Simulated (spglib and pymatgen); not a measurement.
**SmZnCuAs2: one structure**

```cif
data_As2CuSmZn
_chemical_formula_sum 'Sm1 Zn1 Cu1 As2'
_space_group_name_H-M_alt 'P3m1'
_space_group_IT_number 156
_space_group_name_Hall 'P 3 -2"'
_cell_length_a 4.15743
_cell_length_b 4.15743
_cell_length_c 6.79302
_cell_angle_alpha 90.000
_cell_angle_beta 90.000
_cell_angle_gamma 120.000
loop_
_atom_site_label
_atom_site_type_symbol
_atom_site_symmetry_multiplicity
_atom_site_Wyckoff_symbol
_atom_site_fract_x
_atom_site_fract_y
_atom_site_fract_z
_atom_site_occupancy
Sm1 Sm 1 b 0.33333 0.66667 0.98413 1
Zn1 Zn 1 a 0.00000 0.00000 0.37418 1
Cu1 Cu 1 c 0.66667 0.33333 0.64128 1
As1 As 1 c 0.66667 0.33333 0.25730 1
As2 As 1 a 0.00000 0.00000 0.74312 1
```

Question: List the strongest reflections for Cu Kα radiation (λ = 1.54184 Å).

Answer: Simulated powder pattern, Cu Kα, λ = 1.54184 Å (kinematic, ideal powder, no thermal factors, no anomalous dispersion; the 30 strongest lines at most, above 1 %, up to 2θ = 90°):

| 2θ (°) | I/Imax (%) | hkl |
|---|---|---|
| 13.03 | 5.7 | (0001) |
| 28.05 | 100 | (0 1 -1 1)+(1 0 -1 1) |
| 36.36 | 80 | (0 1 -1 2)+(1 0 -1 2) |
| 39.81 | 12 | (0003) |
| 43.54 | 72 | (1 1 -2 0) |
| 45.64 | 1.7 | (1 1 -2 1) |
| 47.43 | 28 | (1 0 -1 3)+(0 1 -1 3) |
| 52.59 | 17 | (2 0 -2 1)+(0 2 -2 1) |
| 53.99 | 2.0 | (0004) |
| 57.98 | 20 | (2 0 -2 2)+(0 2 -2 2) |
| 60.25 | 5.1 | (0 1 -1 4)+(1 0 -1 4) |
| 60.46 | 20 | (1 1 -2 3) |
| 66.33 | 10 | (0 2 -2 3)+(2 0 -2 3) |
| 70.59 | 14 | (1 2 -3 1)+(2 1 -3 1) |
| 71.77 | 5.3 | (1 1 -2 4) |
| 74.67 | 10 | (0 1 -1 5)+(1 0 -1 5) |
| 75.22 | 18 | (1 2 -3 2)+(2 1 -3 2) |
| 77.23 | 2.4 | (2 0 -2 4)+(0 2 -2 4) |
| 79.94 | 11 | (3 0 -3 0) |
| 82.74 | 11 | (2 1 -3 3)+(1 2 -3 3) |
| 85.36 | 3.1 | (1 1 -2 5) |

The structure is the DFT-relaxed one (GGA, GGA+U or r2SCAN) of Materials Project entry mp-1218982. (spglib and pymatgen; tolerance 0.01 Å.)
